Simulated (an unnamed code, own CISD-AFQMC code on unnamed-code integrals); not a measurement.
Members of the series SiXY, Y = H; each row names its spin state. All species are isolated molecules in the gas phase. One relaxed conformer stands for each flexible species; it need not be the lowest. Strings in code marks are SMILES.

Quantity: adiabatic spin-state energy, in eV. HF references are unrestricted for open shells and restricted for singlets. The restricted reference of `[SiH]Cl` is unstable towards unrestricted orbitals. AFQMC values (own CISD-AFQMC code on the unnamed code integrals) carry a statistical error of up to ±0.009 eV (one standard error) and the bias of the phaseless constraint.

Case: `[SiH]Cl`: multiplicity 3 minus multiplicity 1. The other species in the difference include `[SiH]Cl` (neutral, multiplicity 1). Geometry of `[SiH]Cl` (neutral, multiplicity 3, Å):

```xyz
3

Si    -0.2605     0.5944     0.0000
Cl     1.6299    -0.1917     0.0000
H     -1.3694    -0.4027     0.0000
```

### Question
Estimate the adiabatic spin-state energy that composite: frozen-core CCSD(T) with HF/cc-pV5Z and the correlation energy extrapolated as X^-3 from cc-pVQZ and cc-pV5Z, plus phaseless AFQMC minus CCSD(T) in cc-pVDZ // PBE0-D3(BJ)/def2-TZVP (unnamed code) returns for this input.

### Answer
1.49 eV.
